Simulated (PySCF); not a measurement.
Gas-phase reaction: GaCl₃ = GaCl₂ + Cl

Energies from PySCF (xtb for GFN2), thermal terms from the rigid-rotor harmonic-oscillator model, ideal gas at 1 bar. † marks an energy on the PBE0/def2-TZVP geometry and frequencies; other levels use their own. Open shells (unrestricted): GaCl₂ (multiplicity 2), Cl (multiplicity 2); the rest are closed-shell singlets. GFN2 has no spin-polarisation term. Spin-orbit splitting is ignored; it lowers the true energy and changes the entropy of Cl. Ga: all electrons, no relativistic terms. GaCl₂: computed as isolated molecules; such fragments, hydroxides, amides, oligomers or adducts are transient or little studied in the gas.

GFN2-xTB gives ΔH°(298 K) = 408 kJ.

Question: What do r2SCAN/def2-TZVP†, HF/def2-TZVP†, PBE/def2-SVP give?

Answer: r2SCAN/def2-TZVP†: 407 kJ; HF/def2-TZVP†: 311 kJ; PBE/def2-SVP: 403 kJ. For scale, ΔH°(298 K) is 408 kJ at this level, 414 kJ at ωB97M-V/def2-TZVP†, and runs from 295 to 459 kJ over the 20 levels computed († marks an energy on the PBE0/def2-TZVP geometry).
